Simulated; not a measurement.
A user runs the unnamed code on OsCl4 (Cmmm, 5 atoms in the cell) and asks whether the run is sound. The aim is a self-consistent single point with DFT, PBEsol, plane waves, default PAW files made with PBE.

Input as run:

Input for the unnamed code:
```yaml
# OsCl4
crystal:
  lattice:
    - [4.050175, -4.308505, 0.000000]
    - [4.050175, 4.308505, 0.000000]
    - [0.000000, 0.000000, 3.603690]
  atoms:
    - { symbol: Os, position: [0.000000, 0.000000, 0.000000], spin: 1.0 }
    - { symbol: Cl, position: [0.279670, 0.279670, 0.000000] }
    - { symbol: Cl, position: [0.720330, 0.720330, 0.000000] }
    - { symbol: Cl, position: [0.181550, 0.818450, 0.500000] }
    - { symbol: Cl, position: [0.818450, 0.181550, 0.500000] }
basis:
  ecutwfc: 210.0
kpoints:
  mp_grid:
    grid: [6, 6, 9]
    shift: [0.5, 0.5, 0.5]
hamiltonian:
  xc: pbesol
  pseudopotentials:
    kind: paw
magnetization:
  spin_polarized: true
scf:
  occupations:
    method: gaussian
    width: 0.05
output:
  forces: true
  eigenvalues: true
  stress: true
```

Log, with long lists cut:

```
WARN basis.ecutwfc = 210 eV is below the records' recommended cutoff, and the density's cutoff is lower with it unless basis.ecutrho_ratio is high enough to …
   [... lines left out ...]
Bands: 28, of which v1, the nominal top of the filled ones, is band 22 counted from 1 (21 counted from 0)
Symmetry: 8 space group operations
Space group: Cmmm (ITA 65), of the structure as read, at distance tolerance 5.0e-5 Å
Magnetic group: BNS 65.481 (UNI 579), of the structure as read, at distance tolerance 5.0e-5 Å
k-points: 60 of 324
PAW frozen core: Os, regenerated for the run's functional, and the local potential with it
PAW frozen core: Cl, regenerated for the run's functional, and the local potential with it
Initial density: superposition of atomic densities (chi_scale 0.1, normalization cell, long waves kept (reshape's long-wave potential 0.09 eV rms))
Starting moments: Σ|m| = 1 μB on 1 of 5 sites
Initial wavefunctions: pseudopotential atomic-orbital guess
Eigensolver: davidson
Functional: x = pbesol(κ = 0.804, μ = 0.12345679012345678), c = pbesol(β = 0.046)
SCF iter   1: F=—  HF=-15489.125986 eV  |F-HF|=—  |Δ(HF+E_count)|=         —  Δρ=2.98e-2 (↑2.98e-2 ↓2.89e-2)  dr2=1.61e0  dr2_m=3.57e-1  M=2.000 μB ∫|m|=2.060 μB  β_m=0.30  ethr=3.10e-3  ⟨swp⟩=7.1  Hψ=15490  notcnv=0
Mixer restart at iter 1: flushing history
all-band conjugate gradients solve this SCF's bands
preconditioner: auto → Kerker (q_TF=auto, 2.290 Å⁻¹)
   [... lines left out ...]
SCF iter   9: F=—  HF=-15489.794166 eV  |F-HF|=—  |Δ(HF+E_count)|=   3.12e-6  Δρ=4.62e-6 (↑3.86e-6 ↓4.62e-6)  dr2=1.68e-7  dr2_m=3.83e-9  M=2.000 μB ∫|m|=2.109 μB  β_m=0.99  ethr=1.25e-8  ⟨swp⟩=2.1  Hψ=4920  notcnv=0  defer=208
SCF iter  10: F=-15489.794166 eV  HF=-15489.794166 eV  |F-HF|=1.03e-9  |Δ(HF+E_count)|=   2.54e-7  Δρ=1.97e-6 (↑1.22e-6 ↓1.97e-6)  dr2=2.55e-8  dr2_m=5.63e-10  M=2.000 μB ∫|m|=2.109 μB  ethr=2.27e-10  ⟨swp⟩=9.3  Hψ=14333  notcnv=0
SCF 1 converged in 10 iterations: F = -15489.794166 eV  dr2 = 2.55e-8
Magnetization: 2.0000 μB (23.0000 up, 21.0000 down)
Absolute magnetization: 2.1074 μB (∫|ρ↑−ρ↓|, with the PAW one-centre terms)
Spin contamination: 0.0048 ħ² per cell (⟨S²⟩ above its minimum at these occupations)
Per-site moments (μB) at R_I (Å): [(0.98258272882513, 0.93448776485625), (0.19888224652571507, 0.93448776485625), (0.19888224652571504, 0.93448776485625), (0.03271555494484173, 0.9843160708569301), (0.03271555494484169, 0.9843160708569301)]
Free energy (F): -15489.794166 eV
Internal energy: -15489.794166 eV  (E = F + TS)
E sigma→0 (E₀):  -15489.794166 eV
Fermi energy:    4.441373 eV
--- Forces (eV/Å), atoms counted from 1 ---
  atom   1  Os    -0.00000000     0.00000000     0.00000000
   [... lines left out ...]
  atom   5  Cl    -0.00000000    -0.65100766    -0.00000000
--- Stress (GPa, compression-positive) ---
       -3.247616       0.000000       0.000000
        0.000000      -2.466998      -0.000000
        0.000000      -0.000000      -3.771540
  P = ⅓ Tr σ = -3.1621 GPa (-31.621 kbar)
  The stress holds the Pulay correction. Without it, at fixed plane waves, as pw.x and ABINIT print it: P = -40.2061 GPa
```

Q: Can these results be used? Check the input.

A: The run is not sound. The fault is a basis or grid far too coarse for these potentials. Far below the cutoff that the potentials were made for, the basis cannot represent the orbitals near the nuclei, and energies, forces and above all the stress go wrong. To fix it, restore the cutoff that the potentials need and check convergence. The run converged in 10 iterations without an error; against the sound input the free energy rises by 1.27 eV/atom, the pressure goes from -1.67 to -3.16 GPa, the largest force goes from 0.420 to 0.651 eV/Å and the size of the net moment stays at 0.40 μB/atom. At a fixed set of plane waves, without the program's Pulay estimate, the pressure is -40.21 GPa against -1.68 GPa.

The sound input it was made from differs as follows (other fixes are possible):
```diff
-  ecutwfc: 210.0
+  ecutwfc: 420.0
```

With that input, the run converged in 12 iterations: free energy E − TS (on the zero of these files) -15496.1554 eV; pressure -1.67 GPa; largest force (vector length) 0.420 eV/Å; size of the cell's spin moment 2.00 μB (DFT, PBEsol, plane waves, default PAW files made with PBE).

On the sound input: the starting cell comes from a database of computed structures (which also holds hypothetical and non-ambient phases and stackings), without a prior relaxation at this level. Spin-orbit coupling is off. With one magnetic atom in the cell only a parallel order is possible. The unnamed code's pressure includes its estimate of the finite-basis (Pulay) stress.
